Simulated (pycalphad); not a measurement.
All values are pycalphad results on the COST 507 light-alloy database (1999) (1 atm), not direct measurements. The database dates from 1999; later assessments differ in places, in temperatures and in the compounds included. Amounts are mole fractions of atoms.

Q: Give the equilibrium state of Al-2.01Sn (at.%) at 552 °C.

A: FCC_A1, fraction 0.969, with 0.18 Sn at.%; LIQUID, fraction 0.031, with 58.9 Sn at.%.

Q: Give the equilibrium state of Al-2.01Sn (at.%) at 77 °C.

A: FCC_A1, fraction 0.980, with <0.01 Sn at.%; BCT_A5, fraction 0.020, with 99.92 Sn at.%.

FCC_A1 is fcc; BCT_A5 is bct (Sn).
